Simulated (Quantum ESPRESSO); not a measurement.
```
CELL_PARAMETERS angstrom
      5.56458     0.00000     0.00000
      0.00000     5.56458     0.00000
      0.00000     0.00000     7.77418
ATOMIC_POSITIONS crystal
  Cs 0.50000 0.50000 0.00000
  Cs 0.00000 0.00000 0.50000
  Ga 0.00000 0.00000 0.00000
  Ga 0.50000 0.50000 0.50000
  H  0.00000 0.76663 0.88219
  H  0.73337 0.50000 0.38219
  H  0.00000 0.23337 0.88219
  H  0.26663 0.50000 0.38219
  H  0.50000 0.73337 0.61781
  H  0.23337 0.00000 0.11781
  H  0.50000 0.26663 0.61781
  H  0.76663 0.00000 0.11781
```
Geometry: a computed entry of the Materials Project; it was not checked against measured cells. It is CsGaH4 in P4₂/nmc; whether this form has been observed was not checked. Stability against distortions was not tested. Forces on the atoms reach 0.11 eV/Å at this level.

A lattice sum over point charges, one formal value an element (Cs +1, Ga +3, H -1), with no Sternheimer factor, costs far less than a self-consistent run. Taken along the main axis of each site's self-consistent tensor, it gives:

```tsv
site	V along that axis, point charges (a.u.)
Cs (atoms 1, 2)	0.000
H (atoms 5, 6, 7, 8, 9, 10, …)	0.189
```

How do the values of the PAW reconstruction of the field gradient on a scalar-relativistic PBE ground state (a modified build of Quantum ESPRESSO, JTH datasets) compare?


| site | Vzz, PAW (a.u.) | PAW over point charges |
|---|---|---|
| Cs | -0.068 | – |
| H | 0.099 | 0.5 |
  Cores are frozen. Against all-electron runs on small test molecules, this scheme's |Vzz| missed by −3 to +1 % on H. Cs had no test against all-electron runs. Spin–orbit coupling is left out, a limit on Cs.
